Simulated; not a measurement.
The lowest singlet and triplet of AlF (SMILES [F][Al]); geometries from B3LYP-D3(BJ)/def2-TZVP, each state relaxed from the structure named, with no frequency check.
Singlet (charge 0, multiplicity 1):
```csv
atom,x (Å),y (Å),z (Å)
F,0.0000,0.0000,-0.9878
Al,0.0000,0.0000,0.6838
```
Triplet (charge 0, multiplicity 3):
```
atom   x (Å)   y (Å)    z (Å)
----  ------  ------  -------
F     0.0000  0.0000  -0.9844
Al    0.0000  0.0000   0.6815
```

```tsv
level	gap E(singlet) − E(triplet), adiabatic (kcal/mol)	cost
R-HF/cc-pV(D+d)Z	-56.66	-
R-HF/cc-pV(T+d)Z	-54.40	-
U-HF/cc-pV(T+d)Z	-54.40	-
R-HF/cc-pV(Q+d)Z	-53.70	-
U-HF/cc-pV(Q+d)Z	-53.70	-
R-SVWN5/def2-TZVPP	-78.42	×0.7
R-PBE/def2-TZVPP	-74.01	×1
U-PBE/def2-TZVPP	-74.01	×1
R-r2SCAN/def2-TZVPP	-67.89	×2
U-r2SCAN/def2-TZVPP	-67.89	×3
R-BHLYP/def2-TZVPP	-76.68	×1
U-wB97X-V/def2-TZVPP	-77.37	×4
R-wB97M-V/def2-TZVPP	-85.78	×3
U-wB97M-V/def2-TZVPP	-85.78	×4
R-B2PLYP/def2-TZVPP	-76.96	×2
U-B2PLYP/def2-TZVPP	-76.96	×2
R-MP2/cc-pV(D+d)Z	-71.10	-
U-MP2/cc-pV(D+d)Z	-71.10	-
U-MP2/cc-pV(T+d)Z	-70.73	-
R-MP2/cc-pV(Q+d)Z	-70.86	-
R-SCS-MP2/cc-pV(D+d)Z	-74.45	-
U-SCS-MP2/cc-pV(D+d)Z	-74.45	-
U-SCS-MP2/cc-pV(Q+d)Z	-74.93	-
R-CCSD/cc-pV(D+d)Z	-76.85	-
U-CCSD/cc-pV(D+d)Z	-76.85	-
U-CCSD/cc-pV(T+d)Z	-75.34	-
R-CCSD/cc-pV(Q+d)Z	-74.89	-
U-CCSD/cc-pV(Q+d)Z	-74.89	-
R-CCSD(T)/cc-pV(D+d)Z	-77.23	×1
U-CCSD(T)/cc-pV(D+d)Z	-77.23	×1
R-CCSD(T)/cc-pV(T+d)Z	-75.84	×2
R-CCSD(T)/cc-pV(Q+d)Z	-75.45	×10
U-CCSD(T)/cc-pV(Q+d)Z	-75.45	×20
R-CCSDT/cc-pV(D+d)Z	-77.21	-
R-CCSDT/cc-pV(T+d)Z	-75.81	-
R-CCSDT(Q)/cc-pV(D+d)Z	-77.25	×8
R-CCSDT(Q)/cc-pV(T+d)Z	-75.86	×90
SA-CASSCF(2,3)/cc-pV(T+d)Z	-72.93	-
SC-NEVPT2 on SA-CASSCF(2,3)/cc-pV(T+d)Z	-75.06	-
FIC-MRCISD+Q on SA-CASSCF(2,3)/cc-pV(Q+d)Z	-75.15	-
```

The rows run from -85.78 (R-wB97M-V/def2-TZVPP) to -53.70 kcal/mol (R-HF/cc-pV(Q+d)Z). In cc-pV(Q+d)Z the value moves R-HF -53.70, R-MP2 -70.86, R-CCSD -74.89, R-CCSD(T) -75.45, a shift of -21.75 from R-HF to R-CCSD(T). From cc-pV(D+d)Z to cc-pV(Q+d)Z U-CCSD(T) changes by 1.78. The 5 U-functionals in def2-TZVPP without D3 or D4 span 17.89, from U-wB97M-V to U-r2SCAN.

A positive gap puts the triplet lower; no zero-point energy. R- takes a restricted singlet. U- takes an unrestricted singlet (broken symmetry where lower, unprojected). The triplet is unrestricted in single-reference levels. Active spaces average the two states.

Cores are frozen in the correlated methods.

Codes used: unnamed code (Gaussian basis) for Hartree–Fock, density functionals and correlated methods. Each number belongs to the level named beside it.

Costs are rough ratios of core time to R-PBE/def2-TZVPP (about 0.9 s over the structures, on one shared machine); a dash marks a level with no comparable run of its own.

The program is a first-principles code.
